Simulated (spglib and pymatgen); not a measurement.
This cell was written in a non-standard basis with a shifted origin.

```yaml
crystal:
  lattice:
    - [-3.30192, -4.29898, 2.41442]
    - [-0.80833, -0.17448, 5.87618]
    - [-4.50839, 1.45595, -3.57323]
  atoms:
    - { symbol: Cs, position: [0.80837, 0.93124, 0.47046] }
    - { symbol: Li, position: [0.05837, 0.43124, 0.72046] }
    - { symbol: Mo, position: [0.30837, 0.93124, 0.97046] }
    - { symbol: O, position: [0.18716, 0.17366, 0.84925] }
    - { symbol: O, position: [0.18716, 0.68882, 0.84925] }
    - { symbol: O, position: [0.67200, 0.68882, 0.84925] }
    - { symbol: O, position: [0.18716, 0.17366, 0.33409] }
```

Task: Find the space group, the conventional cell and the occupied Wyckoff positions.

Result: Cubic, point group -43m, Pearson symbol cF28; the primitive cell holds 7 atoms. Sites, in one of the equivalent choices of origin:

Space group F-43m (No. 216); a = b = c = 8.3921 Å, α = β = γ = 90.00°

| atom | site | symmetry | x | y | z |
|---|---|---|---|---|---|
| Cs | 4d | -43m | 0.7500 | 0.7500 | 0.7500 |
| Li | 4b | -43m | 0.5000 | 0.5000 | 0.5000 |
| Mo | 4c | -43m | 0.2500 | 0.2500 | 0.2500 |
| O | 16e | .3m | 0.3712 | 0.3712 | 0.3712 |

Structure: Materials Project mp-551629, relaxed with DFT. Analysis: spglib and pymatgen, 0.01 Å.
